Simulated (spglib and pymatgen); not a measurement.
Space group Cmcm (No. 63); a = 3.9449 Å, b = 10.0277 Å, c = 5.5855 Å, α = β = γ = 90.00°

```
atom  site  symmetry       x       y       z
----  ----  --------  ------  ------  ------
Lu      4c       m2m  0.0000  0.6954  0.2500
Al      4a     2/m..  0.0000  0.0000  0.0000
Si      4c       m2m  0.0000  0.3988  0.2500
```

In the conventional cell, repeated periodically, the Si atom at (0.0000, 0.3988, 0.2500) of the first cell is replaced by Sc; no atom relaxes.

Task: Give the symmetry of the changed crystal and its independent sites.

Result: Orthorhombic, point group mm2 (order 4, from 8), Pearson symbol oP12. (No energy is implied.) Sites in one of the equivalent settings:

Space group Pmm2 (No. 25); a = 3.9449 Å, b = 5.5855 Å, c = 10.0277 Å, α = 90.00°, β = 90.00°, γ = 90.00°

```json
[
 {"atom": "Lu", "site": "1a", "symmetry": "mm2", "x": "0.0000", "y": "0.0000", "z": "0.6954"},
 {"atom": "Lu", "site": "1d", "symmetry": "mm2", "x": "0.5000", "y": "0.5000", "z": "0.8046"},
 {"atom": "Al", "site": "2g", "symmetry": "m..", "x": "0.0000", "y": "0.2500", "z": "0.0000"},
 {"atom": "Si", "site": "1c", "symmetry": "mm2", "x": "0.5000", "y": "0.0000", "z": "0.8988"},
 {"atom": "Sc", "site": "1b", "symmetry": "mm2", "x": "0.0000", "y": "0.5000", "z": "0.6012"},
 {"atom": "Lu", "site": "1c", "symmetry": "mm2", "x": "0.5000", "y": "0.0000", "z": "0.1954"},
 {"atom": "Lu", "site": "1b", "symmetry": "mm2", "x": "0.0000", "y": "0.5000", "z": "0.3046"},
 {"atom": "Al", "site": "2h", "symmetry": "m..", "x": "0.5000", "y": "0.2500", "z": "0.5000"},
 {"atom": "Si", "site": "1a", "symmetry": "mm2", "x": "0.0000", "y": "0.0000", "z": "0.3988"},
 {"atom": "Si", "site": "1d", "symmetry": "mm2", "x": "0.5000", "y": "0.5000", "z": "0.1012"}
]
```

Coordinates from mp-567229 of the Materials Project (computed, not measured). (spglib and pymatgen; tolerance 0.01 Å.)
